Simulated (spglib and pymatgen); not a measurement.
**Ba₃NaNbO₆: one structure**

```
CELL_PARAMETERS angstrom
      5.20516     3.00520     4.04095
     -5.20516     3.00520     4.04095
      0.00000    -6.01040     4.04095
ATOMIC_POSITIONS crystal
  Na 0.75000 0.75000 0.75000
  Na 0.25000 0.25000 0.25000
  Ba 0.89775 0.60226 0.25000
  Ba 0.10226 0.39775 0.75000
  Ba 0.25000 0.89774 0.60226
  Ba 0.75000 0.10226 0.39774
  Ba 0.60226 0.25000 0.89775
  Ba 0.39774 0.75000 0.10226
  Nb 0.50000 0.50000 0.50000
  Nb 0.00000 0.00000 0.00000
  O  0.73210 0.92266 0.05068
  O  0.26790 0.07734 0.94932
  O  0.05068 0.73210 0.92266
  O  0.94932 0.26790 0.07734
  O  0.92266 0.05068 0.73210
  O  0.07734 0.94932 0.26790
  O  0.44932 0.57734 0.76790
  O  0.55068 0.42266 0.23210
  O  0.57734 0.76790 0.44932
  O  0.42266 0.23210 0.55068
  O  0.76790 0.44932 0.57734
  O  0.23210 0.55068 0.42266
```

Problem. Compute the reciprocal basis b1, b2, b3 (a_i·b_j = 2π δ_ij).

Solution. rows in 1/Å:
```
 0.6036   0.3485   0.5183
-0.6036   0.3485   0.5183
 0.0000  -0.6969   0.5183
```

Zone volume 0.6540 Å⁻³.

Problem. How many irreducible k-points remain of a Γ-centred 6×6×6 mesh, with time reversal?

Solution. 32 of 216.

Structure: Materials Project mp-8960, relaxed with DFT. Analysis: spglib and pymatgen, 0.01 Å.
